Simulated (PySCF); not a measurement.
Gas-phase reaction: SiH + Cl → SiHCl

Energies from PySCF, thermal terms from the rigid-rotor harmonic-oscillator model, ideal gas at 1 bar. † marks an energy on the PBE0/def2-TZVP geometry and frequencies; other levels use their own. CCSD(T) freezes the core. 6-31G* has spherical d functions here. Open shells (unrestricted): SiH (multiplicity 2, electronic degeneracy 4), Cl (multiplicity 2, electronic degeneracy 6); the rest are closed-shell singlets. Spin-orbit splitting is ignored; it lowers the true energy and changes the entropy of SiH, Cl. SiHCl: computed as isolated molecules; such fragments, hydroxides, amides, oligomers or adducts are transient or little studied in the gas. CCSD(T) isn't extrapolated to the basis-set limit; its ΔH°(298 K) is -385.1 kJ in def2-SVP and -416.6 kJ in def2-TZVPP. The harmonic model lacks anharmonicity and excited electronic states, which grow with temperature; levels with a mode under 35 cm⁻¹ are left out. Warning, large T1 diagnostic: SiH (CCSD(T)/def2-TZVPP†).

ΔH° and ΔS° at 298 K: BLYP/def2-TZVP† -418 kJ, -115 J/K; CCSD(T)/def2-SVP† -385 kJ, -115 J/K; CCSD(T)/def2-TZVPP† -417 kJ, -115 J/K; HF/6-31G* -291 kJ, -115 J/K.

Question: With the heat capacities included, give log10 K (1 bar) at 1000, 1600, 1800, 2000, 2500 K from BLYP/def2-TZVP†, CCSD(T)/def2-SVP†, CCSD(T)/def2-TZVPP†, HF/6-31G*.

Answer: 
```
T (K)  BLYP/def2-TZVP†  CCSD(T)/def2-SVP†  CCSD(T)/def2-TZVPP†  HF/6-31G*
-----  ---------------  -----------------  -------------------  ---------
1000              15.7               14.0                 15.6        9.0
1600               7.4                6.4                  7.4        3.3
1800               5.9                5.0                  5.9        2.2
2000               4.7                3.8                  4.6        1.3
2500               2.5                1.8                  2.5       -0.2
```
